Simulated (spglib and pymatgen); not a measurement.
## TlCl₃: a form to analyse

Space group C2/m (No. 12); a = 6.6457 Å, b = 11.5054 Å, c = 6.4938 Å, α = γ = 90.00°, β = 109.37°

```json
[
 {"atom": "Tl", "site": "4g", "symmetry": "2", "x": "0.0000", "y": "0.1664", "z": "0.0000"},
 {"atom": "Cl", "site": "8j", "symmetry": "1", "x": "0.2545", "y": "0.3239", "z": "0.2421"},
 {"atom": "Cl", "site": "4i", "symmetry": "m", "x": "0.2248", "y": "0.0000", "z": "0.2446"}
]
```

### Question
Which lines does a powder of this crystal give with Cu Kα radiation (λ = 1.54184 Å)?

### Answer
Simulated powder pattern, Cu Kα, λ = 1.54184 Å (kinematic, ideal powder, no thermal factors, no anomalous dispersion; the 30 strongest lines at most, above 1 %, up to 2θ = 90°):

```
2θ (°)  d (Å)  I/Imax (%)             hkl
------  -----  ----------  --------------
14.46   6.126         100           (001)
15.40   5.753          24           (020)
16.10   5.505          43           (110)
18.26   4.858          31        (-1 1 1)
21.19   4.194          20           (021)
24.69   3.606          13           (111)
27.26   3.272          43           (130)
27.32   3.264          23        (-2 0 1)
28.62   3.119         8.2        (-1 3 1)
28.94   3.086         8.2        (-1 1 2)
32.53   2.753         5.8           (220)
33.13   2.704         5.8           (022)
33.20   2.698          62           (131)
33.44   2.680          31        (-2 0 2)
34.45   2.604         6.2           (041)
36.26   2.477         9.5           (201)
36.55   2.458          20        (-1 3 2)
43.85   2.065          14           (132)
44.18   2.050         6.6        (-2 0 3)
47.39   1.918          22        (-3 3 1)
47.41   1.918          11           (060)
47.91   1.899          11           (202)
48.28   1.885          21        (-1 3 3)
49.68   1.835         9.7           (330)
49.83   1.830         9.2           (061)
49.95   1.826         8.6        (-3 3 2)
55.59   1.653         6.6        (-2 6 1)
59.26   1.559          11        (-2 6 2)
69.70   1.349         6.7           (262)
80.61   1.192         6.6  (-3 3 5)+(530)
```

Coordinates from mp-1206058 of the Materials Project (computed, not measured). Analysis: spglib and pymatgen, 0.01 Å.
